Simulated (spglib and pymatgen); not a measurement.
Simulated powder pattern, Cu Kα1, λ = 1.54056 Å (kinematic, ideal powder, no thermal factors, no anomalous dispersion; the 14 strongest lines at most, above 1 %, up to 2θ = 90°):

| 2θ (°) | I/Imax (%) |
|---|---|
| 25.31 | 100 |
| 25.66 | 76 |
| 30.76 | 98 |
| 36.20 | 25 |
| 37.25 | 18 |
| 40.11 | 16 |
| 42.28 | 16 |
| 46.00 | 21 |
| 47.96 | 35 |
| 49.09 | 22 |
| 54.16 | 25 |
| 55.15 | 36 |
| 57.09 | 18 |
| 64.92 | 17 |

Which structure gives this pattern?
(A) TiO2, Pbca (No. 61), a = 5.1491 Å, b = 9.1942 Å, c = 5.4591 Å, α = β = γ = 90.00°
(B) TiCl4, P2₁/c (No. 14), a = 9.8790 Å, b = 6.6060 Å, c = 9.8682 Å, α = γ = 90.00°, β = 102.07°
(C) WO3, P2₁/c (No. 14), a = 7.7189 Å, b = 7.6802 Å, c = 7.7510 Å, α = γ = 90.00°, β = 90.18°
(D) TiBr4, P2₁/c (No. 14), a = 10.4442 Å, b = 7.0065 Å, c = 10.4711 Å, α = γ = 90.00°, β = 101.77°

A, TiO2, Pbca (No. 61), a = 5.1491 Å, b = 9.1942 Å, c = 5.4591 Å, α = β = γ = 90.00°

Other candidates: WO3, DFT-relaxed, Materials Project mp-619461; TiCl4, DFT-relaxed, Materials Project mp-30092; TiBr4, DFT-relaxed, Materials Project mp-27634.

The structure is the DFT-relaxed one (GGA, GGA+U or r2SCAN) of Materials Project entry mp-1840. (spglib and pymatgen; tolerance 0.01 Å.)
